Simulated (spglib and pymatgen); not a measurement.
TmZrF7: one structure

Space group P2₁ (No. 4); a = 5.9521 Å, b = 5.6320 Å, c = 8.1110 Å, α = 90.00°, β = 102.83°, γ = 90.00°

```tsv
atom	site	symmetry	x	y	z
Tm	2a	1	0.3468	0.8019	0.3147
Zr	2a	1	0.8128	0.2926	0.2258
F	2a	1	0.4620	0.1032	0.4781
F	2a	1	0.0772	0.0668	0.2318
F	2a	1	0.0545	0.5503	0.2418
F	2a	1	0.4585	0.0111	0.7886
F	2a	1	0.2452	0.8031	0.0271
F	2a	1	0.1338	0.7997	0.5203
F	2a	1	0.3808	0.4949	0.7819
```

Task: Which reflections appear in the electron diffraction pattern down [011]?

Result: one of each Friedel pair, out to 0.65 1/Å (kinematic intensities, thin crystal, no double diffraction; above 0.5 % of the strongest):

```csv
hkl,g (1/Å),d (Å),I (%)
100,0.172,5.803,6.0
0 1 -1,0.218,4.588,0.6
1 1 -1,0.260,3.848,32
1 -1 1,0.295,3.393,54
200,0.345,2.902,11
2 1 -1,0.383,2.609,4.1
2 -1 1,0.431,2.321,4.3
0 2 -2,0.436,2.294,7.4
1 2 -2,0.448,2.234,3.9
1 -2 2,0.489,2.045,39
2 2 -2,0.520,1.924,33
3 1 -1,0.535,1.871,100
3 -1 1,0.586,1.706,28
2 -2 2,0.590,1.696,4.9
0 3 -3,0.654,1.529,2.8
1 3 -3,0.654,1.528,0.5
```

Coordinates from mp-1207980 of the Materials Project (computed, not measured). Analysis: spglib and pymatgen, 0.01 Å.
